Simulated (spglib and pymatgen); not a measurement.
```cif
data_Ge4La2Pt4
_chemical_formula_sum 'La2 Ge4 Pt4'
_space_group_name_H-M_alt 'P21/m'
_space_group_IT_number 11
_space_group_name_Hall '-P 2yb'
_cell_length_a 4.43368
_cell_length_b 4.41897
_cell_length_c 9.95301
_cell_angle_alpha 90.000
_cell_angle_beta 90.705
_cell_angle_gamma 90.000
loop_
_space_group_symop_operation_xyz
  'x, y, z'
  '-x, -y, -z'
  '-x, y+1/2, -z'
  'x, -y+1/2, z'
loop_
_atom_site_label
_atom_site_type_symbol
_atom_site_symmetry_multiplicity
_atom_site_Wyckoff_symbol
_atom_site_fract_x
_atom_site_fract_y
_atom_site_fract_z
_atom_site_occupancy
La1 La 2 e 0.74694 0.25000 0.25407 1
Ge1 Ge 2 e 0.25259 0.25000 0.50013 1
Ge2 Ge 2 e 0.22829 0.75000 0.12680 1
Pt1 Pt 2 e 0.27968 0.25000 0.00109 1
Pt2 Pt 2 e 0.24474 0.75000 0.37805 1
```

List the strongest reflections for Cu Kα1 radiation (λ = 1.54056 Å).

Simulated powder pattern, Cu Kα1, λ = 1.54056 Å (kinematic, ideal powder, no thermal factors, no anomalous dispersion; the 30 strongest lines at most, above 1 %, up to 2θ = 90°):

| 2θ (°) | d (Å) | I/Imax (%) | hkl |
|---|---|---|---|
| 17.81 | 4.976 | 29 | (002) |
| 26.74 | 3.331 | 12 | (-1 0 2) |
| 26.85 | 3.317 | 23 | (003) |
| 26.96 | 3.304 | 15 | (012) |
| 28.50 | 3.130 | 18 | (110) |
| 29.83 | 2.993 | 42 | (-1 1 1) |
| 29.98 | 2.978 | 31 | (111) |
| 33.51 | 2.672 | 28 | (-1 0 3) |
| 33.67 | 2.660 | 100 | (-1 1 2) |
| 33.76 | 2.653 | 67 | (013) |
| 33.92 | 2.641 | 43 | (103) |
| 33.94 | 2.639 | 94 | (112) |
| 40.67 | 2.217 | 81 | (200) |
| 40.81 | 2.209 | 85 | (020) |
| 46.39 | 1.956 | 43 | (-1 1 4) |
| 46.80 | 1.939 | 41 | (114) |
| 49.95 | 1.824 | 12 | (-1 0 5) |
| 50.23 | 1.815 | 21 | (015) |
| 53.57 | 1.709 | 25 | (-2 1 3) |
| 53.79 | 1.703 | 14 | (-1 2 3) |
| 54.07 | 1.695 | 23 | (123) |
| 54.13 | 1.693 | 11 | (213) |
| 58.97 | 1.565 | 55 | (220) |
| 63.16 | 1.471 | 18 | (-1 1 6) |
| 63.67 | 1.460 | 18 | (116) |
| 66.95 | 1.397 | 13 | (215) |
| 69.75 | 1.347 | 12 | (-1 3 2) |
| 69.91 | 1.344 | 12 | (132) |
| 76.51 | 1.244 | 13 | (008) |
| 84.27 | 1.148 | 12 | (323)+(233) |

The structure is the DFT-relaxed one (GGA, GGA+U or r2SCAN) of Materials Project entry mp-21218. Analysis: spglib and pymatgen, 0.01 Å.
